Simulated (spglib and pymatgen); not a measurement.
Space group P6₃/mcm (No. 193); a = b = 8.6584 Å, c = 6.6005 Å, α = β = 90.00°, γ = 120.00°

```
atom  site  symmetry       x       y       z
----  ----  --------  ------  ------  ------
Sm      4d       3.2  0.3333  0.6667  0.0000
Sm      6g       m2m  0.2246  0.2246  0.2500
Si      6g       m2m  0.5924  0.5924  0.2500
C       2b      -3.m  0.0000  0.0000  0.0000
```

Problem. How many optical modes are there at Γ, of which symmetry, and which show in IR and Raman spectra?

Solution. Point group 6/mmm, 18 atoms in the primitive cell, 54 modes. Γ = 2A1g + 3A2g + B1g + 2B2g + 3E1g + 5E2g + 4A2u + 4B1u + 2B2u + 6E1u + 4E2u. Acoustic: A2u + E1u. IR active: 3A2u + 5E1u. Raman active: 2A1g + 3E1g + 5E2g. Silent: 3A2g + B1g + 2B2g + 4B1u + 2B2u + 4E2u. (Labels as in phonopy's character tables, standard setting.)

Problem. State what symmetry allows for the dielectric, piezoelectric and elastic tensors.

Solution. 
- Point group: 6/mmm
- Centre of inversion: yes
- Chiral (Sohncke) group: no
- Spontaneous polarisation: forbidden
- Dielectric tensor: 2 independent; non-zero ε11, ε22, ε33
- Piezoelectric tensor: all zero
- Elastic tensor: 5 independent; non-zero C11, C12, C13, C22, C23, C33, C44, C55, C66

(Cartesian frame: a along x, b in the xy plane; Voigt indices.)

Structure: Materials Project mp-1189584, relaxed with DFT. (spglib and pymatgen; tolerance 0.01 Å.)
